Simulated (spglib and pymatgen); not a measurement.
Tm$_{4}$MgNi structure problem

This cell was written in a non-standard basis with a shifted origin.

```xyz
24
Lattice="0.0000 0.0000 13.3734 13.3734 6.6867 6.6867 6.6867 6.6867 0.0000" Properties=species:S:1:pos:R:3 pbc="T T T"
Mg    15.7739    11.0546     9.6599
Mg    11.1983     6.4791     9.6599
Mg     9.0872     6.4791     7.5488
Mg     4.5116     4.3679     0.8621
Ni    12.0398     7.3205    17.1880
Ni     5.3531     3.5265     6.7073
Ni     8.2457     7.3205    13.3940
Ni    14.9324    10.2132    17.1880
Tm     3.4561     2.9208     8.6043
Tm     6.7994     6.2751     5.2610
Tm     1.3900     0.8029    10.6704
Tm    13.4861     8.7668    14.4394
Tm    10.1428     7.9262    15.2910
Tm    10.9944     8.7668    11.9477
Tm    10.1428     5.4235    17.7937
Tm     5.5221     3.3574     3.9837
Tm    12.2088     7.4895     6.5383
Tm     7.6401     5.4235    15.2910
Tm    13.4861     8.7668     9.4560
Tm    10.1428     5.4235    12.7883
Tm     6.7994     4.5719    11.9477
Tm    14.7634    10.0441     6.5383
Tm     5.9588     5.4235     8.6043
Tm     2.6045     2.0802     5.2610
```

Q: Determine the space group and list the independent atoms.

A: Cubic, point group -43m, Pearson symbol cF96; the primitive cell holds 24 atoms. Sites, in one of the equivalent choices of origin:

Space group F-43m (No. 216); a = b = c = 13.3734 Å, α = β = γ = 90.00°

```csv
atom,site,symmetry,x,y,z
Tm,16e,.3m,0.6545,0.6545,0.6545
Tm,24f,2.mm,0.0000,0.0000,0.1871
Tm,24g,2.mm,0.0637,0.2500,0.2500
Mg,16e,.3m,0.4211,0.4211,0.4211
Ni,16e,.3m,0.3582,0.3582,0.8581
```

The structure is the DFT-relaxed one (GGA, GGA+U or r2SCAN) of Materials Project entry mp-1208029. Worked out with spglib and pymatgen to 0.01 Å.
